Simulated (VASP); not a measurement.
# InNi2SbO6: structure and properties in VASP, part 12 of 12

Wanted: the relaxed cell of InNi2SbO6 and its properties. The start is a computed cell from the Materials Project.

VASP 6.6.1; PBEsol, DFT+U (Ni d 5 eV), spin-polarised from an antiferromagnetic start; plane waves and PAW (In_d, Ni, Sb, O).

Still holding for the runs below: The magnetic state follows from one typed start and may not be the lowest.

So far, gap on the k-mesh (eV): step 2 (full relaxation (PBEsol + U)) 1.58; step 6 (density of states (PBEsol + U)) 1.57; step 8 (volume scan with PBEsol + U, volume scale 0.94) 1.94; step 9 (volume scan with PBEsol + U, volume scale 0.96) 1.81; step 17 (optical spectrum (PBEsol + U)) 1.57. The relaxed cell has a = 5.198, c = 13.981 Å (conventional setting).

### 18. Total energy, forces and stress (PBEsol + U), changed input

A single point gives energy, forces and stress at these settings. Some settings are moved from the usual, to see what they do.

INCAR reads:

```
SYSTEM = InNi2SbO6
PREC = Accurate
ENCUT = 450
EDIFF = 1E-06
NELM = 100
ISMEAR = 0
SIGMA = 0.05
LREAL = .FALSE.
ALGO = Normal
GGA = PS
NBANDS = 53
ISPIN = 2
MAGMOM = 0.003 1.701 -1.707 -0.003 0.005 0.005 0.005 -0.004 -0.004 -0.004
LDAU = .TRUE.
LDAUTYPE = 2
LDAUL = -1 2 -1 -1
LDAUU = 0 5 0 0
LDAUJ = 0 0 0 0
LDAUPRINT = 1
LASPH = .TRUE.
LMAXMIX = 4
LORBIT = 11
LWAVE = .FALSE.
LCHARG = .FALSE.
KPAR = 8
ISIF = 2
```

POSCAR reads:

```
InNi2SbO6
1.0
    2.5991060350      1.5006419776      4.6602525691
   -2.5991470921      1.5005708647      4.6602525691
    0.0000410571     -3.0012128423      4.6602525691
In Ni Sb O
1 2 1 6
Direct
    0.2065022235      0.2065022235      0.2065022235
    0.9995977795      0.9995977795      0.9995977795
    0.4944975019      0.4944975019      0.4944975019
    0.6966819362      0.6966819362      0.6966819362
    0.7827743529      0.0912585939      0.4079672835
    0.0912585939      0.4079672835      0.7827743529
    0.4079672835      0.7827743529      0.0912585939
    0.2966428013      0.8790321600      0.6214436973
    0.8790321600      0.6214436973      0.2966428013
    0.6214436973      0.2966428013      0.8790321600
```

KPOINTS reads:

```
Automatic mesh
0
Gamma
6 6 6
0 0 0
```

Potentials, in the order of the species: In_d, Ni, Sb and O (PBE family, release 64).

Run with:

```sh
$ mpirun -np 8 vasp_std
```

What it wrote:

```text
[... set-up lines as in an earlier step ...]
 entering main loop
       N       E                     dE             d eps       ncg     rms          rms(c)
DAV:   1     0.848199516672E+03    0.84820E+03   -0.29885E+04  8496   0.154E+03
DAV:   2     0.760250670106E+02   -0.77217E+03   -0.71156E+03  9069   0.438E+02
DAV:   3    -0.586758285317E+02   -0.13470E+03   -0.13011E+03  9449   0.190E+02
DAV:   4    -0.661128544979E+02   -0.74370E+01   -0.73245E+01 10379   0.474E+01
DAV:   5    -0.663386905742E+02   -0.22584E+00   -0.22522E+00 10976   0.888E+00    0.303E+01
DAV:   6    -0.604559992066E+02    0.58827E+01   -0.90452E+01 13187   0.987E+01    0.337E+01
DAV:   7    -0.600105716220E+02    0.44543E+00   -0.15684E+01 11057   0.640E+01    0.141E+01
DAV:   8    -0.603207093506E+02   -0.31014E+00   -0.35187E+00 12163   0.167E+01    0.929E+00
DAV:   9    -0.604368897163E+02   -0.11618E+00   -0.46229E-01 11129   0.869E+00    0.376E+00
DAV:  10    -0.604579781677E+02   -0.21088E-01   -0.10590E-01 14992   0.524E+00    0.112E+00
DAV:  11    -0.604615340128E+02   -0.35558E-02   -0.52477E-02  9418   0.157E+00    0.850E-01
DAV:  12    -0.604637251452E+02   -0.21911E-02   -0.30358E-03 13352   0.798E-01    0.262E-01
DAV:  13    -0.604640161091E+02   -0.29096E-03   -0.11743E-03 11017   0.284E-01    0.904E-02
DAV:  14    -0.604639925451E+02    0.23564E-04   -0.34611E-04 10357   0.209E-01    0.589E-02
DAV:  15    -0.604640111633E+02   -0.18618E-04   -0.10480E-04 10142   0.127E-01    0.276E-02
DAV:  16    -0.604640229381E+02   -0.11775E-04   -0.34083E-05 12022   0.471E-02    0.108E-02
DAV:  17    -0.604640262793E+02   -0.33411E-05   -0.46293E-06  8806   0.200E-02    0.870E-03
DAV:  18    -0.604640307924E+02   -0.45131E-05   -0.67112E-06  5705   0.237E-02    0.573E-03
DAV:  19    -0.604640344732E+02   -0.36808E-05   -0.76357E-06  7499   0.228E-02    0.446E-03
DAV:  20    -0.604640366348E+02   -0.21616E-05   -0.48881E-06  6908   0.174E-02    0.311E-03
DAV:  21    -0.604640382277E+02   -0.15929E-05   -0.53247E-06  6569   0.158E-02    0.224E-03
DAV:  22    -0.604640391805E+02   -0.95278E-06   -0.51588E-06  6054   0.172E-02
   1 F= -.60464039E+02 E0= -.60464039E+02  d E =-.311467E-13  mag=     0.0000
```

Elapsed: 48 s, on 8 MPI ranks of Intel Xeon 6975P-C (Granite Rapids), shared host; peak memory 3.9 GiB.

Parts of OUTCAR (step 18):

```text
   ENCUT  =  450.0 eV  33.07 Ry    5.75 a.u.   9.59  9.59  9.59*2*pi/ulx,y,z

   NELECT =      74.0000    total number of electrons

atom =   2  type =  2  l = 2

 onsite density matrix

spin component  1

  0.9989 -0.0271  0.0000 -0.0071  0.0000
 -0.0271  1.0129 -0.0000 -0.0000 -0.0071
  0.0000 -0.0000  0.9764  0.0000  0.0000
 -0.0071 -0.0000  0.0000  1.0129  0.0271
  0.0000 -0.0071  0.0000  0.0271  0.9989

spin component  2

  0.6976  0.3665  0.0000  0.0854 -0.0000
  0.3665  0.4649  0.0000 -0.0000  0.0854
  0.0000  0.0000  0.9740 -0.0000  0.0000
  0.0854 -0.0000 -0.0000  0.4649 -0.3665
 -0.0000  0.0854  0.0000 -0.3665  0.6976

 occupancies and eigenvectors

  o =  0.1874  v =  0.0000  0.0000  0.0000  0.0000  0.0000 -0.3335  0.2893 -0.0000  0.7510  0.4910      0.0000  0.0000  0.0000  0.0000  0.0000  0.0000  0.0000  0.0000  0.0000  0.0000
  o =  0.1874  v =  0.0000  0.0000  0.0000  0.0000  0.0000  0.4910 -0.7510 -0.0000  0.2893  0.3335      0.0000  0.0000  0.0000  0.0000  0.0000  0.0000  0.0000  0.0000  0.0000  0.0000
  o =  0.9740  v =  0.0000  0.0000  0.0000  0.0000  0.0000 -0.0000 -0.0000  1.0000  0.0000 -0.0000      0.0000  0.0000  0.0000  0.0000  0.0000  0.0000  0.0000  0.0000  0.0000  0.0000
  o =  0.9752  v =  0.0000  0.0000  0.0000  0.0000  0.0000  0.4526  0.2136 -0.0000  0.5538 -0.6655      0.0000  0.0000  0.0000  0.0000  0.0000  0.0000  0.0000  0.0000  0.0000  0.0000
  o =  0.9752  v =  0.0000  0.0000  0.0000  0.0000  0.0000 -0.6655 -0.5538 -0.0000  0.2136 -0.4526      0.0000  0.0000  0.0000  0.0000  0.0000  0.0000  0.0000  0.0000  0.0000  0.0000
  o =  0.9764  v = -0.0000 -0.0000  1.0000  0.0000 -0.0000  0.0000  0.0000  0.0000  0.0000  0.0000      0.0000  0.0000  0.0000  0.0000  0.0000  0.0000  0.0000  0.0000  0.0000  0.0000
  o =  0.9771  v =  0.4619  0.2214 -0.0000  0.5739 -0.6389  0.0000  0.0000  0.0000  0.0000  0.0000      0.0000  0.0000  0.0000  0.0000  0.0000  0.0000  0.0000  0.0000  0.0000  0.0000
  o =  0.9771  v = -0.6389 -0.5739 -0.0000  0.2214 -0.4619  0.0000  0.0000  0.0000  0.0000  0.0000      0.0000  0.0000  0.0000  0.0000  0.0000  0.0000  0.0000  0.0000  0.0000  0.0000
  o =  1.0347  v =  0.3604 -0.2838 -0.0000 -0.7355 -0.4985  0.0000  0.0000  0.0000  0.0000  0.0000      0.0000  0.0000  0.0000  0.0000  0.0000  0.0000  0.0000  0.0000  0.0000  0.0000
  o =  1.0347  v = -0.4985  0.7355 -0.0000 -0.2838 -0.3604  0.0000  0.0000  0.0000  0.0000  0.0000      0.0000  0.0000  0.0000  0.0000  0.0000  0.0000  0.0000  0.0000  0.0000  0.0000

atom =   3  type =  2  l = 2

 onsite density matrix

spin component  1

  0.7099 -0.3716  0.0000  0.0431  0.0000
 -0.3716  0.4431 -0.0000 -0.0000  0.0431
  0.0000 -0.0000  0.9771  0.0000  0.0000
  0.0431 -0.0000  0.0000  0.4431  0.3716
  0.0000  0.0431  0.0000  0.3716  0.7099

spin component  2

  0.9933  0.0246  0.0000 -0.0039 -0.0000
  0.0246  1.0116  0.0000 -0.0000 -0.0039
  0.0000  0.0000  0.9792 -0.0000  0.0000
 -0.0039 -0.0000 -0.0000  1.0116 -0.0246
 -0.0000 -0.0039  0.0000 -0.0246  0.9933

 occupancies and eigenvectors

  o =  0.1793  v =  0.1440  0.2941  0.0000  0.7625 -0.5579  0.0000  0.0000  0.0000  0.0000  0.0000      0.0000  0.0000  0.0000  0.0000  0.0000  0.0000  0.0000  0.0000  0.0000  0.0000
  o =  0.1793  v =  0.5579  0.7625 -0.0000 -0.2941  0.1440  0.0000  0.0000  0.0000  0.0000  0.0000      0.0000  0.0000  0.0000  0.0000  0.0000  0.0000  0.0000  0.0000  0.0000  0.0000
  o =  0.9736  v = -0.2043  0.2074 -0.0000  0.5376  0.7913  0.0000  0.0000  0.0000  0.0000  0.0000      0.0000  0.0000  0.0000  0.0000  0.0000  0.0000  0.0000  0.0000  0.0000  0.0000
  o =  0.9736  v =  0.7913 -0.5376 -0.0000  0.2074  0.2043  0.0000  0.0000  0.0000  0.0000  0.0000      0.0000  0.0000  0.0000  0.0000  0.0000  0.0000  0.0000  0.0000  0.0000  0.0000
  o =  0.9759  v =  0.0000  0.0000  0.0000  0.0000  0.0000 -0.1724  0.2059 -0.0000  0.5339  0.8018      0.0000  0.0000  0.0000  0.0000  0.0000  0.0000  0.0000  0.0000  0.0000  0.0000
  o =  0.9759  v =  0.0000  0.0000  0.0000  0.0000  0.0000  0.8018 -0.5339 -0.0000  0.2059  0.1724      0.0000  0.0000  0.0000  0.0000  0.0000  0.0000  0.0000  0.0000  0.0000  0.0000
  o =  0.9771  v = -0.0000  0.0000 -1.0000 -0.0000 -0.0000  0.0000  0.0000  0.0000  0.0000  0.0000      0.0000  0.0000  0.0000  0.0000  0.0000  0.0000  0.0000  0.0000  0.0000  0.0000
  o =  0.9792  v =  0.0000  0.0000  0.0000  0.0000  0.0000  0.0000 -0.0000  1.0000  0.0000  0.0000      0.0000  0.0000  0.0000  0.0000  0.0000  0.0000  0.0000  0.0000  0.0000  0.0000
  o =  1.0290  v =  0.0000  0.0000  0.0000  0.0000  0.0000  0.1203  0.2952 -0.0000  0.7651 -0.5594      0.0000  0.0000  0.0000  0.0000  0.0000  0.0000  0.0000  0.0000  0.0000  0.0000
  o =  1.0290  v =  0.0000  0.0000  0.0000  0.0000  0.0000 -0.5594 -0.7651 -0.0000  0.2952 -0.1203      0.0000  0.0000  0.0000  0.0000  0.0000  0.0000  0.0000  0.0000  0.0000  0.0000

 E-fermi :   6.1302

 spin component 1
 k-point     1 :       0.0000    0.0000    0.0000
  band No.  band energies     occupation
    ...
     33       5.0731      1.00000
     34       5.0731      1.00000
     35       5.1365      1.00000
     36       5.7882      1.00000
     37       5.7882      1.00000
     38       7.4639      0.00000
     39       9.8004      0.00000
     40       9.8004      0.00000
     41      11.0386      0.00000
     42      13.4063      0.00000
    ...

 k-point     2 :       0.1667    0.0000    0.0000
  band No.  band energies     occupation
    ...
     33       4.7619      1.00000
     34       4.9507      1.00000
     35       5.1117      1.00000
     36       5.6992      1.00000
     37       5.8148      1.00000
     38       8.0663      0.00000
     39       9.7416      0.00000
     40       9.7918      0.00000
     41      11.1986      0.00000
     42      13.1097      0.00000
    ...

  Total       -0.9094028     -0.9094028     -0.9607789     -0.0003150      0.0000000     -0.0000000
  in kB      -13.3601683    -13.3601683    -14.1149425     -0.0046270      0.0000000     -0.0000000
  external PRESSURE =     -13.6117597 kB  Pullay stress =       0.0000000 kB

 POSITION                                       TOTAL-FORCE (eV/Angst)
 -----------------------------------------------------------------------------------
      0.00000     -0.00000      2.88706         0.000000     -0.000000      0.004074
      0.00000     -0.00000     13.97513         0.000000     -0.000000      0.004345
      0.00000     -0.00000      6.91345         0.000000      0.000000     -0.006106
      0.00000      0.00000      9.74014         0.000000     -0.000000     -0.001063
      1.79734      0.08721      5.97444         0.006811      0.002409     -0.002973
     -0.82314     -1.60014      5.97444        -0.001319     -0.007104     -0.002973
     -0.97419      1.51293      5.97444        -0.005492      0.004694     -0.002973
     -1.51370     -0.10088      8.37503         0.001063     -0.002122      0.002556
      0.66949      1.36134      8.37503        -0.002369      0.000140      0.002556
      0.84422     -1.26046      8.37503         0.001306      0.001982      0.002556
 -----------------------------------------------------------------------------------
    total drift:                               -0.000000      0.000000      0.000254

  FREE ENERGIE OF THE ION-ELECTRON SYSTEM (eV)
  ---------------------------------------------------
  free  energy   TOTEN  =       -60.4640391805 eV

  energy  without entropy=      -60.4640391805  energy(sigma->0) =      -60.46403918

 magnetization (x)
# of ion       s       p       d       tot
------------------------------------------
    1        0.002   0.001   0.001   0.003
    2        0.002   0.000   1.699   1.702
    3       -0.002  -0.000  -1.705  -1.707
    4       -0.002  -0.000  -0.001  -0.003
    5       -0.001   0.006   0.000   0.005
    6       -0.001   0.006   0.000   0.005
    7       -0.001   0.006   0.000   0.005
    8        0.001  -0.005   0.000  -0.004
    9        0.001  -0.005   0.000  -0.004
   10        0.001  -0.005   0.000  -0.004
--------------------------------------------------
tot          0.000   0.005  -0.005  -0.001

[... 6 parts as in an earlier step ...]

[... 15 further parts left out ...]
```

The cutoff falls from 520 to 450 eV, which shrinks the basis; the stress suffers most (Pulay stress), and PAW energies need not rise evenly as the basis shrinks.

Numbers from this step:

```yaml
scf_cycles: 22
bands: 53
irreducible_k_points: 40
free_energy_toten: -60.4640 eV
fermi_energy: 6.130 eV
pressure: -1.361 GPa
valence_top_at_k: -0.3333, 0.1667, 0
gap_on_the_k_mesh: 1.578 eV
```

Against the sound run “volume scan with PBEsol + U”, the energy at zero smearing moves by -1.6 meV an atom, the pressure by -1.36 GPa and the gap by +0.00 eV.

### 19. What came out

```yaml
relaxed_volume: 10.91 Å³/atom
relaxed_conventional_cell_a_b_c: 5.198, 5.198, 13.981 Å; angles 90.0, 90.0, 120.0°
space_group_after_relaxing_within_0p02_a: R3 (No. 146)
moment_of_the_cell_9x9x9_mesh: 0 μB
largest_site_moment_9x9x9_mesh: -1.71 μB on Ni3
band_gap: 1.58 eV, indirect (least direct gap of that run 1.68 eV)
gap_among_the_points_of_the_dos_mesh_alone_an_upper_bound: 1.57 eV
highest_zone_centre_mode: 667 cm⁻¹
bulk_modulus_from_the_fit: 194 GPa
volume_from_the_fit: 10.9 Å³/atom
strongest_peak_of_eps_2_mean_over_directions: 5.36 eV
eps_1_at_zero_frequency_no_local_fields_mean: 5.12
```

**Reading.** With PBEsol + U, InNi2SbO6 relaxes to 10.91 Å³/atom in space group R3, has an indirect gap of 1.58 eV, keeps moments of up to 1.71 μB (9×9×9 mesh) and has a bulk modulus of 194 GPa at fixed shape and positions, an upper bound. Bands along the symmetry lines (PBEsol + U), spin up: The path shows an indirect gap of 1.58 eV (valence top between L and B1, conduction bottom at Γ). The least direct gap is 1.68 eV. Bands along the symmetry lines (PBEsol + U), spin down: The path shows an indirect gap of 1.62 eV (valence top at L, conduction bottom at Γ). The least direct gap is 1.79 eV. Vibrations at Γ (PBEsol + U): The highest mode in this list at Γ, 666.9 cm⁻¹, is mostly motion of O (100 % of the kinetic energy). Spin-orbit coupling is left out, and with elements this heavy it would split and shift bands near the edges, and it can change the kind of a small gap. Only the typed magnetic starts were tried, so the magnetic ground state may differ and with it the other results. Modes at Γ alone can't show that the crystal is stable at other wave vectors, and the LO-TO splitting is not included. No search among competing phases was made, and a listed structure need not be the one stable at ambient conditions. All values are for a static lattice at zero temperature.

Computed beside measured:

```
                                            quantity  measured  PBEsol, DFT+U
moment of Ni (spin part, within the PAW sphere) (μB)      1.89  1.71 (-9.7 %)
```

Measured values from arxiv:1304.0474 (2013).

Verdict: The moment of Ni is off by -9.7 %.

[Lines on the potential files, build, host, timing and source positions are cut from VASP's logs without a mark.]

[Logs are printed without paths, hosts, clocks, repeated set-up lines and the standing remarks that a program may print on its own settings, such as how far it seeks lower states.]

[Hosts, paths, dates, database ids (printed as entryN), source tags and the programs' standing remarks are cut or masked in the printed files.]

[A measured line is paired with the nearest computed mode of its activity, which favours agreement.]

[In band tables of VASP the shares of atoms and orbitals are scaled to a sum of 1 inside the atoms' spheres.]
